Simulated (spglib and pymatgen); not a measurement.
**Dy2GaCo2: one structure**

An unreduced description of a crystal follows.

```
CELL_PARAMETERS angstrom
     -2.48135    -2.97777    -3.66781
      5.18470     4.20651    -0.76605
      0.36074    -5.74892    -7.23436
ATOMIC_POSITIONS crystal
  Co 0.47033 0.45624 0.88857
  Co 0.61545 0.45624 0.31601
  Dy 0.63089 0.75024 0.60229
  Dy 0.45489 0.16224 0.60229
  Ga 0.04289 0.95624 0.10229
```

Question: Find the space group, the conventional cell and the occupied Wyckoff positions.

Answer: Orthorhombic, point group mmm, Pearson symbol oI10; the primitive cell holds 5 atoms. Sites, in one of the equivalent choices of origin:

Space group Immm (No. 71); a = 4.0952 Å, b = 5.3284 Å, c = 8.2913 Å, α = β = γ = 90.00°

```json
[
 {"atom": "Dy", "site": "4i", "symmetry": "mm2", "x": "0.0000", "y": "0.0000", "z": "0.2060"},
 {"atom": "Ga", "site": "2d", "symmetry": "mmm", "x": "0.0000", "y": "0.5000", "z": "0.0000"},
 {"atom": "Co", "site": "4h", "symmetry": "m2m", "x": "0.5000", "y": "0.2137", "z": "0.0000"}
]
```

The structure is the DFT-relaxed one (GGA, GGA+U or r2SCAN) of Materials Project entry mp-1206476. (spglib and pymatgen; tolerance 0.01 Å.)
